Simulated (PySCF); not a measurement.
Gas-phase reaction: AlCl₃ + 3 F + 2 Al = 3 AlClF

Method: PySCF energies plus ideal-gas RRHO corrections (1 bar). The comparison is the NASA 1993 polynomial table, which mixes measured and estimated data. After a fit of one offset per element over all species, the range-separated, M06-2X, PBE0/def2-QZVP and CCSD(T)/def2-TZVPP enthalpies, where run, lie to one side of the table for AlClF (+54 kJ/mol): a fault of the table's entry, another state or a shared error of the levels is possible; this was not checked at source. † marks an energy on the PBE0/def2-TZVP geometry and frequencies; other levels use their own. MP2 and CCSD(T) freeze the core. 6-31G* has spherical d functions here. Open shells (unrestricted): F (multiplicity 2), Al (multiplicity 2), AlClF (multiplicity 2); the rest are closed-shell singlets. Spin-orbit splitting is ignored; it lowers the true energy and changes the entropy of F, Al. B3LYP is the form with VWN-RPA correlation. For this reaction the table lies outside the span of B3LYP, CCSD(T), M06-2X, MP2, PBE0, r2SCAN, ωB97M-V, ωB97X-V in their largest bases here; which side is off was not settled. MP2 isn't extrapolated to the basis-set limit. CCSD(T) isn't extrapolated to the basis-set limit. The table's entry may be an old estimate for AlCl₃, AlClF (not checked at source).

```tsv
level	ΔH°(298 K), kJ
table	-1781.6
B3LYP/def2-TZVP†	-1574.8
BLYP/def2-TZVP†	(withheld)
CCSD(T)/def2-SVP†	-1447.8
HF/6-31G*	-1179.0
M06-2X/def2-TZVP†	(withheld)
MP2/def2-SVP†	-1570.3
PBE/def2-SVP	-1622.8
PBE0/def2-TZVP	(withheld)
r2SCAN/def2-TZVP†	-1638.7
ωB97M-V/def2-TZVP†	(withheld)
```

**Question.** What belongs in the gaps?

**Answer.** 
- BLYP/def2-TZVP†, ΔH°(298 K), kJ: -1606.3
- M06-2X/def2-TZVP†, ΔH°(298 K), kJ: -1628.3
- PBE0/def2-TZVP, ΔH°(298 K), kJ: -1568.8
- ωB97M-V/def2-TZVP†, ΔH°(298 K), kJ: -1568.2
